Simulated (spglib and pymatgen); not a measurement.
Space group P2₁/c (No. 14); a = 6.896 Å, b = 9.167 Å, c = 7.349 Å, α = γ = 90.00°, β = 113.96°

```csv
atom,site,symmetry,x,y,z
Sr,4e,1,0.2500,0.5784,0.2425
Ti,4e,1,0.2533,0.2541,0.4857
Ge,4e,1,0.2475,0.9364,0.2464
O,4e,1,0.5594,0.3147,0.0883
O,4e,1,0.3475,0.0422,0.1008
O,4e,1,0.0500,0.8161,0.0843
O,4e,1,0.2551,0.3083,0.2520
O,4e,1,0.1535,0.0459,0.3941
```

Question: List the strongest reflections for Cu Kα radiation (λ = 1.54184 Å).

Answer: Simulated powder pattern, Cu Kα, λ = 1.54184 Å (kinematic, ideal powder, no thermal factors, no anomalous dispersion; the 30 strongest lines at most, above 1 %, up to 2θ = 90°):

```csv
2θ (°),d (Å),I/Imax (%),hkl
19.37,4.583,10,(020)
26.35,3.383,84,(-1 1 2)
26.55,3.358,27,(002)
28.32,3.151,93,(200)
29.99,2.980,30,(-2 0 2)+(210)
32.57,2.749,100,(130)
33.07,2.709,51,(022)
34.54,2.597,11,(220)
35.95,2.498,16,(-2 2 2)
36.40,2.468,9.9,(112)
37.48,2.400,11,(131)
38.47,2.340,30,(-1 3 2)
41.59,2.172,16,(-3 1 2)
46.24,1.964,15,(132)
46.88,1.938,11,(202)
50.13,1.820,20,(-2 0 4)
50.60,1.804,15,(-3 3 2)
51.17,1.785,20,(222)+(-2 1 4)
52.89,1.731,35,(330)
54.67,1.679,10.0,(004)
56.18,1.637,19,(-1 5 2)
57.21,1.610,11,(-4 2 2)
58.59,1.575,11,(400)
59.18,1.561,24,(-1 3 4)
62.27,1.491,13,(152)
62.33,1.490,15,(-4 0 4)+(061)
62.91,1.477,13,(-3 3 4)
65.89,1.418,13,(-3 5 2)
68.22,1.375,12,(260)
70.75,1.332,13,(134)
```

Structure: Materials Project mp-559957, relaxed with DFT. Analysis: spglib and pymatgen, 0.01 Å.
